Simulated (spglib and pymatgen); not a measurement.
Space group R-3m, hexagonal axes (No. 166); a = b = 4.201 Å, c = 23.806 Å, α = β = 90.00°, γ = 120.00°

```
atom  site  symmetry       x       y       z
----  ----  --------  ------  ------  ------
Rb      3a       -3m  0.0000  0.0000  0.0000
Ho      3b       -3m  0.0000  0.0000  0.5000
Se      6c        3m  0.0000  0.0000  0.2316
```

Task: Which reflections appear in the electron diffraction pattern down [100]?

Result: one of each Friedel pair, out to 0.63 1/Å (kinematic intensities, thin crystal, no double diffraction; above 0.5 % of the strongest):

```tsv
hkl	g (1/Å)	d (Å)	I (%)
003	0.126	7.935	12
006	0.252	3.968	10
012	0.287	3.480	3.5
0 1 -4	0.322	3.104	100
015	0.346	2.891	1.6
009	0.378	2.645	6.0
0 1 -7	0.402	2.484	14
018	0.434	2.303	48
0 1 -10	0.502	1.992	8.9
0 0 12	0.504	1.984	23
0 1 11	0.538	1.860	13
0 2 -2	0.556	1.798	1.3
024	0.575	1.740	38
0 1 -13	0.611	1.636	3.2
027	0.623	1.604	6.3
0 0 15	0.630	1.587	9.8
```

The structure is the DFT-relaxed one (GGA, GGA+U or r2SCAN) of Materials Project entry mp-10783. Analysis: spglib and pymatgen, 0.01 Å.
